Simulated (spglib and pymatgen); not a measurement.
Here is the system:

```cif
data_AlGd
_chemical_formula_sum 'Gd1 Al1'
_space_group_name_H-M_alt 'P 1'
_space_group_IT_number 1
_cell_length_a 3.62796
_cell_length_b 3.62796
_cell_length_c 3.62796
_cell_angle_alpha 90.000
_cell_angle_beta 90.000
_cell_angle_gamma 90.000
loop_
_space_group_symop_operation_xyz
  'x, y, z'
loop_
_atom_site_label
_atom_site_type_symbol
_atom_site_fract_x
_atom_site_fract_y
_atom_site_fract_z
_atom_site_occupancy
Gd1 Gd 0.00000 0.00000 0.00000 1
Al1 Al 0.50000 0.50000 0.50000 1
```

Task: Determine the space group and list the independent atoms.

Result: Cubic, point group m-3m, Pearson symbol cP2, CsCl type structure; the primitive cell holds 2 atoms. Sites, in one of the equivalent choices of origin:

Space group Pm-3m (No. 221); a = b = c = 3.6280 Å, α = β = γ = 90.00°

| atom | site | symmetry | x | y | z |
|---|---|---|---|---|---|
| Gd | 1a | m-3m | 0.0000 | 0.0000 | 0.0000 |
| Al | 1b | m-3m | 0.5000 | 0.5000 | 0.5000 |

The structure is the DFT-relaxed one (GGA, GGA+U or r2SCAN) of Materials Project entry mp-12753. By spglib and pymatgen, symprec 0.01 Å.
